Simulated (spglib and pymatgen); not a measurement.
## Sr5Cd3 in I4/mcm

Space group I4/mcm (No. 140); a = 8.7716 Å, b = 8.7716 Å, c = 16.4136 Å, α = 90.00°, β = 90.00°, γ = 90.00°

```
atom  site  symmetry       x       y       z
----  ----  --------  ------  ------  ------
Sr      4c     4/m..  0.0000  0.0000  0.0000
Sr     16l       ..m  0.1692  0.3308  0.1468
Cd      4a       422  0.0000  0.0000  0.2500
Cd      8h      m.2m  0.3787  0.1213  0.0000
```

**Question.** List all atoms of the conventional cell.

**Answer.** 32 atoms, in fractional coordinates:

| atom | x | y | z |
|---|---|---|---|
| Sr | 0.0000 | 0.0000 | 0.0000 |
| Sr | 0.0000 | 0.0000 | 0.5000 |
| Sr | 0.5000 | 0.5000 | 0.0000 |
| Sr | 0.5000 | 0.5000 | 0.5000 |
| Sr | 0.1692 | 0.3308 | 0.1468 |
| Sr | 0.1692 | 0.3308 | 0.8532 |
| Sr | 0.1692 | 0.6692 | 0.3532 |
| Sr | 0.1692 | 0.6692 | 0.6468 |
| Sr | 0.3308 | 0.1692 | 0.3532 |
| Sr | 0.3308 | 0.1692 | 0.6468 |
| Sr | 0.3308 | 0.8308 | 0.1468 |
| Sr | 0.3308 | 0.8308 | 0.8532 |
| Sr | 0.6692 | 0.1692 | 0.1468 |
| Sr | 0.6692 | 0.1692 | 0.8532 |
| Sr | 0.6692 | 0.8308 | 0.3532 |
| Sr | 0.6692 | 0.8308 | 0.6468 |
| Sr | 0.8308 | 0.3308 | 0.3532 |
| Sr | 0.8308 | 0.3308 | 0.6468 |
| Sr | 0.8308 | 0.6692 | 0.1468 |
| Sr | 0.8308 | 0.6692 | 0.8532 |
| Cd | 0.0000 | 0.0000 | 0.2500 |
| Cd | 0.0000 | 0.0000 | 0.7500 |
| Cd | 0.5000 | 0.5000 | 0.2500 |
| Cd | 0.5000 | 0.5000 | 0.7500 |
| Cd | 0.1213 | 0.3787 | 0.5000 |
| Cd | 0.1213 | 0.6213 | 0.0000 |
| Cd | 0.3787 | 0.1213 | 0.0000 |
| Cd | 0.3787 | 0.8787 | 0.5000 |
| Cd | 0.6213 | 0.1213 | 0.5000 |
| Cd | 0.6213 | 0.8787 | 0.0000 |
| Cd | 0.8787 | 0.3787 | 0.0000 |
| Cd | 0.8787 | 0.6213 | 0.5000 |

Structure: Materials Project mp-542484, relaxed with DFT. By spglib and pymatgen, symprec 0.01 Å.
